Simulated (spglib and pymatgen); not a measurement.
## Sm2ReO5: a form to analyse

Consider the following.

```cif
data_O20Re4Sm8
_chemical_formula_sum 'Sm8 Re4 O20'
_space_group_name_H-M_alt 'P 1'
_space_group_IT_number 1
_cell_length_a 8.64928
_cell_length_b 8.64928
_cell_length_c 5.76059
_cell_angle_alpha 90.000
_cell_angle_beta 90.000
_cell_angle_gamma 90.000
loop_
_space_group_symop_operation_xyz
  'x, y, z'
loop_
_atom_site_label
_atom_site_type_symbol
_atom_site_fract_x
_atom_site_fract_y
_atom_site_fract_z
_atom_site_occupancy
Sm1 Sm 0.35773 0.64995 0.24935 1
Sm2 Sm 0.85005 0.85773 0.24935 1
Sm3 Sm 0.64227 0.35005 0.24935 1
Sm4 Sm 0.14995 0.14227 0.24935 1
Sm5 Sm 0.14227 0.85005 0.75065 1
Sm6 Sm 0.64995 0.64227 0.75065 1
Sm7 Sm 0.85773 0.14995 0.75065 1
Sm8 Sm 0.35005 0.35773 0.75065 1
Re1 Re 0.00000 0.50000 0.15282 1
Re2 Re 0.50000 0.00000 0.84718 1
Re3 Re 0.00000 0.50000 0.54276 1
Re4 Re 0.50000 0.00000 0.45724 1
O1 O 0.70027 0.08952 0.39558 1
O2 O 0.41048 0.20027 0.39558 1
O3 O 0.29973 0.91048 0.39558 1
O4 O 0.58952 0.79973 0.39558 1
O5 O 0.79973 0.41048 0.60442 1
O6 O 0.08952 0.29973 0.60442 1
O7 O 0.20027 0.58952 0.60442 1
O8 O 0.91048 0.70027 0.60442 1
O9 O 0.70064 0.90906 0.89987 1
O10 O 0.59094 0.20064 0.89987 1
O11 O 0.29936 0.09094 0.89987 1
O12 O 0.40906 0.79936 0.89987 1
O13 O 0.79936 0.59094 0.10013 1
O14 O 0.90906 0.29936 0.10013 1
O15 O 0.20064 0.40906 0.10013 1
O16 O 0.09094 0.70064 0.10013 1
O17 O 0.50000 0.50000 0.00000 1
O18 O 0.00000 0.00000 0.00000 1
O19 O 0.50000 0.50000 0.50000 1
O20 O 0.00000 0.00000 0.50000 1
```

Determine the space group and list the independent atoms.

Tetragonal, point group 4/m, Pearson symbol tP32; the primitive cell holds 32 atoms. Sites, in one of the equivalent choices of origin:

Space group P4/n, origin choice 1 (No. 85); a = b = 8.6493 Å, c = 5.7606 Å, α = β = γ = 90.00°

```json
[
 {"atom": "Sm", "site": "8g", "symmetry": "1", "x": "0.1500", "y": "0.1423", "z": "0.2493"},
 {"atom": "Re", "site": "2c", "symmetry": "4..", "x": "0.0000", "y": "0.5000", "z": "0.1528"},
 {"atom": "Re", "site": "2c", "symmetry": "4..", "x": "0.5000", "y": "0.0000", "z": "0.4572"},
 {"atom": "O", "site": "8g", "symmetry": "1", "x": "0.0895", "y": "0.2997", "z": "0.6044"},
 {"atom": "O", "site": "8g", "symmetry": "1", "x": "0.2006", "y": "0.4091", "z": "0.1001"},
 {"atom": "O", "site": "2a", "symmetry": "-4..", "x": "0.0000", "y": "0.0000", "z": "0.0000"},
 {"atom": "O", "site": "2b", "symmetry": "-4..", "x": "0.5000", "y": "0.5000", "z": "0.5000"}
]
```

Coordinates from mp-17741 of the Materials Project (computed, not measured). (spglib and pymatgen; tolerance 0.01 Å.)
